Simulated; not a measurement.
DFT, PBE, plane waves, the program's default PAW files: diamond-structure Si, atoms displaced (Si216), 216 atoms. Basis and mesh were picked for this test and aren't claimed converged.

```
Quantity                                                    Value
-----------------------------  ----------------------------------
cell                           16.29, 16.29, 16.29 Å; 90, 90, 90°
distance to the nearest atom                       2.23 to 2.36 Å
task                                                 single point
k mesh                                                      1×1×1
hamiltonian.xc                                                pbe
kind of files                                                 paw
scf.occupations.method                                      fixed
output.forces                                                true
memory maximum (--max-ram)                                 200GiB
accuracy                                         medium (default)
basis.precision                                    auto (default)
basis.xc_grid                                         2 (default)
scf.mixing.algorithm                               auto (default)
scf.mixing.preconditioner                          auto (default)
scf.convergence.dr2_threshold                     1e-06 (default)
scf.lower_state_search                            light (default)
k-points after symmetry                                         1
bands at the start                                            648
electrons                                                     864
plane waves at Γ                                            84727
cutoff (eV)                                                   420
FFT grid                                              120×120×120
symmetry operations                                             1
```

Hardware: Arm Neoverse V2, 96 cores on 1 socket, no SMT, 1 L3 cache group.

Wall times, medians of two to five repeats, each run alone on the node (launch to exit). Processes are pinned to neighbouring cores unless said otherwise. Build: release build for Arm (Neoverse V2), one process with threads. Other compilers and libraries give other times. Scratch files lie in a memory file system.

All on 64 threads. Base settings, kept where nothing else is said: scf.eigensolver.kind = auto (default), scf.eigensolver.mixed_precision = false (default), scf.eigensolver.cushion = auto (default), scf.eigensolver.full_accuracy = false (default) (scf.eigensolver.max_subspace_factor not set). The settings tried:
- scf.eigensolver.kind = davidson, scf.eigensolver.mixed_precision = true
- scf.eigensolver.full_accuracy = true
- scf.eigensolver.kind = davidson, scf.eigensolver.max_subspace_factor = 2
- scf.eigensolver.kind = davidson, scf.eigensolver.cushion = false
- scf.eigensolver.kind = davidson, scf.eigensolver.max_subspace_factor = 6
- scf.eigensolver.kind = davidson
- scf.eigensolver.mixed_precision = true
- the base settings

Which of them ends in the fewest applications of H to a band, and which in the least time?

Fewest applications of H to a band: the base settings (7681). Shortest time: the base settings, 5.4 s. All converged.

```json
[
 {"setting": "the base settings", "applications of H to a band": "7681", "SCF iterations (all cycles of the run, searches included)": "6", "wall time": "5.4 s"},
 {"setting": "scf.eigensolver.kind = davidson", "applications of H to a band": "15069", "SCF iterations (all cycles of the run, searches included)": "6", "wall time": "20 s"},
 {"setting": "scf.eigensolver.kind = davidson, scf.eigensolver.max_subspace_factor = 6", "applications of H to a band": "14843", "SCF iterations (all cycles of the run, searches included)": "6", "wall time": "20 s"},
 {"setting": "scf.eigensolver.kind = davidson, scf.eigensolver.cushion = false", "applications of H to a band": "17570", "SCF iterations (all cycles of the run, searches included)": "8", "wall time": "21 s"},
 {"setting": "scf.eigensolver.kind = davidson, scf.eigensolver.max_subspace_factor = 2", "applications of H to a band": "19233", "SCF iterations (all cycles of the run, searches included)": "7", "wall time": "24 s"},
 {"setting": "scf.eigensolver.mixed_precision = true", "applications of H to a band": "17333", "SCF iterations (all cycles of the run, searches included)": "6", "wall time": "35 s"},
 {"setting": "scf.eigensolver.kind = davidson, scf.eigensolver.mixed_precision = true", "applications of H to a band": "17333", "SCF iterations (all cycles of the run, searches included)": "6", "wall time": "35 s"},
 {"setting": "scf.eigensolver.full_accuracy = true", "applications of H to a band": "41686", "SCF iterations (all cycles of the run, searches included)": "6", "wall time": "41 s"}
]
```

8 planned settings were not run, for want of time.

Keys are those of the program.
